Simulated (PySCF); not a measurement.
Gas-phase reaction: C2H6 + C2H2 (acetylene) = C4H8 (trans-2-butene)

Computed with PySCF and rigid-rotor harmonic-oscillator thermochemistry at 1 bar. The comparison is the NASA 1993 polynomial table, which mixes measured and estimated data. † marks an energy on the PBE0/def2-TZVP geometry and frequencies; other levels use their own. 6-31G* has spherical d functions here. All species are closed-shell singlets. B3LYP is the form with VWN-RPA correlation. The table's entry may be an old estimate for C4H8 (trans-2-butene) (not checked at source).

```
level               ΔH°(298 K), kJ
------------------  --------------
table                       -155.3
B3LYP/6-31G*                -174.1
HF/6-31G*                   -155.5
M06-2X/def2-TZVP†              [?]
PBE/def2-SVP                -190.9
PBE/def2-TZVP†                 [?]
PBE0/def2-QZVP†                [?]
ωB97X-V/def2-TZVP†             [?]
```

Complete the blanks.


- M06-2X/def2-TZVP†, ΔH°(298 K), kJ: -160.3
- PBE/def2-TZVP†, ΔH°(298 K), kJ: -172.3
- PBE0/def2-QZVP†, ΔH°(298 K), kJ: -179.2
- ωB97X-V/def2-TZVP†, ΔH°(298 K), kJ: -172.8
